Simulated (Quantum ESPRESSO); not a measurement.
KRb₂ScF₆, space group Fm-3m (No. 225):

```
CELL_PARAMETERS angstrom
      0.00000     4.59944     4.59944
      4.59944     0.00000     4.59944
      4.59944     4.59944     0.00000
ATOMIC_POSITIONS crystal
  K  0.50000 0.50000 0.50000
  Rb 0.75000 0.75000 0.75000
  Rb 0.25000 0.25000 0.25000
  Sc 0.00000 0.00000 0.00000
  F  0.77859 0.22141 0.22141
  F  0.22141 0.77859 0.77859
  F  0.22141 0.77859 0.22141
  F  0.77859 0.22141 0.77859
  F  0.22141 0.22141 0.77859
  F  0.77859 0.77859 0.22141
```
The cell comes from the Materials Project (a computed structure). It is KRb2ScF6 in Fm-3m; whether this form has been observed was not checked. Stability against distortions was not tested. The run has no spin polarisation.

```json
[
 {"site": "K", "Wyckoff letter": "b", "site symmetry": "m-3m"},
 {"site": "Rb", "Wyckoff letter": "c", "site symmetry": "-43m"},
 {"site": "Sc", "Wyckoff letter": "a", "site symmetry": "m-3m"},
 {"site": "F", "Wyckoff letter": "e", "site symmetry": "4mm"}
]
```

Cores are frozen. Against all-electron runs on small test molecules, this scheme's |Vzz| missed by −6 to +4 % (−29 % in KF) on F.

Question: Where does symmetry force the field gradient to vanish or to be axial, and what does PBE PAW (JTH datasets; density from pw.x of a modified build of Quantum ESPRESSO, gradients reconstructed from it by a script) give?

Answer: 
```json
[
 {"site": "K", "by symmetry": "vanishes (cubic site)", "Vzz (a.u.)": "0", "η_Q": "–"},
 {"site": "Rb", "by symmetry": "vanishes (cubic site)", "Vzz (a.u.)": "0", "η_Q": "–"},
 {"site": "Sc", "by symmetry": "vanishes (cubic site)", "Vzz (a.u.)": "0", "η_Q": "–"},
 {"site": "F", "by symmetry": "axial, η = 0 (an axis of order 3 or more)", "Vzz (a.u.)": "0.176", "η_Q": "0.00"}
]
```
